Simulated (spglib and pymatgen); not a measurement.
# Ce$_{3}$Zn$_{11}$: one structure

```cif
data_Ce6Zn22
_chemical_formula_sum 'Ce6 Zn22'
_space_group_name_H-M_alt 'Immm'
_space_group_IT_number 71
_space_group_name_Hall '-I 2 2'
_cell_length_a 4.46692
_cell_length_b 8.74632
_cell_length_c 13.26833
_cell_angle_alpha 90.000
_cell_angle_beta 90.000
_cell_angle_gamma 90.000
loop_
_atom_site_label
_atom_site_type_symbol
_atom_site_symmetry_multiplicity
_atom_site_Wyckoff_symbol
_atom_site_fract_x
_atom_site_fract_y
_atom_site_fract_z
_atom_site_occupancy
Ce1 Ce 2 a 0.00000 0.00000 0.00000 1
Ce2 Ce 4 i 0.00000 0.00000 0.29442 1
Zn1 Zn 8 l 0.00000 0.35719 0.34344 1
Zn2 Zn 8 l 0.00000 0.28541 0.14102 1
Zn3 Zn 4 h 0.00000 0.17943 0.50000 1
Zn4 Zn 2 d 0.00000 0.50000 0.00000 1
```

Which lines does a powder of this crystal give with Fe Kα radiation (λ = 1.93735 Å)?

Simulated powder pattern, Fe Kα, λ = 1.93735 Å (kinematic, ideal powder, no thermal factors, no anomalous dispersion; the 30 strongest lines at most, above 1 %, up to 2θ = 90°):

| 2θ (°) | d (Å) | I/Imax (%) | hkl |
|---|---|---|---|
| 28.19 | 3.978 | 9.1 | (110) |
| 35.90 | 3.143 | 18 | (103) |
| 43.00 | 2.643 | 34 | (024) |
| 44.61 | 2.552 | 100 | (123) |
| 44.70 | 2.548 | 41 | (114) |
| 44.85 | 2.539 | 4.9 | (015) |
| 46.75 | 2.441 | 40 | (130) |
| 46.90 | 2.434 | 25 | (033) |
| 50.02 | 2.291 | 31 | (132) |
| 50.25 | 2.281 | 9.4 | (105) |
| 51.41 | 2.233 | 54 | (200) |
| 51.96 | 2.211 | 24 | (006) |
| 52.59 | 2.187 | 4.9 | (040) |
| 59.03 | 1.966 | 8.8 | (134) |
| 59.82 | 1.943 | 17 | (141) |
| 63.06 | 1.852 | 4.8 | (017) |
| 64.09 | 1.826 | 3.9 | (044) |
| 67.44 | 1.745 | 4.6 | (107) |
| 69.20 | 1.706 | 17 | (224) |
| 72.12 | 1.646 | 14 | (233) |
| 72.46 | 1.639 | 4.8 | (136) |
| 73.10 | 1.627 | 5.4 | (053) |
| 73.41 | 1.621 | 6.5 | (127) |
| 75.12 | 1.589 | 4.5 | (037) |
| 76.11 | 1.571 | 16 | (206) |
| 76.63 | 1.562 | 3.4 | (240) |
| 82.99 | 1.462 | 9.5 | (154) |
| 83.29 | 1.458 | 5.1 | (060) |
| 85.59 | 1.426 | 4.5 | (217) |
| 86.52 | 1.413 | 3.6 | (244) |

Coordinates from mp-862292 of the Materials Project (computed, not measured). (spglib and pymatgen; tolerance 0.01 Å.)
